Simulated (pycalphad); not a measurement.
All values are pycalphad results on the COST 507 light-alloy database (1999) (1 atm), not direct measurements. These are 1990s assessments: newer ones move some temperatures and phases. Amounts are mole fractions of atoms.

Question: Give the equilibrium state of Al-13.61W (wt.%) at 800 K.

Answer: 
```
T = 800.00 K, P = 101325 Pa, N = 1 mol of atoms
G = -31483 J/mol, H = 12390 J/mol, S = 54.84 J/(mol K)  (SER reference)
chemical potentials (J/mol): Al -30174, W -88105
phase             fraction      x(Al)       x(W)
FCC_A1              0.7071     0.9999   9.62e-05
AL12W               0.2929     0.9231     0.0769
```

Question: Give the equilibrium state of Al-13.61W (wt.%) at 1250 K.

Answer: 
```
T = 1250.00 K, P = 101325 Pa, N = 1 mol of atoms
G = -62757 J/mol, H = 36844 J/mol, S = 79.68 J/(mol K)  (SER reference)
chemical potentials (J/mol): Al -62059, W -92947
phase             fraction      x(Al)       x(W)
LIQUID              0.9136     0.9942     0.0058
AL4W                0.0864     0.8000     0.2000
```

Database names, with the compositions (at.%) that they take in these runs: AL4W: Al 80 W 20; AL12W: Al 92 W 8. FCC_A1 is fcc.
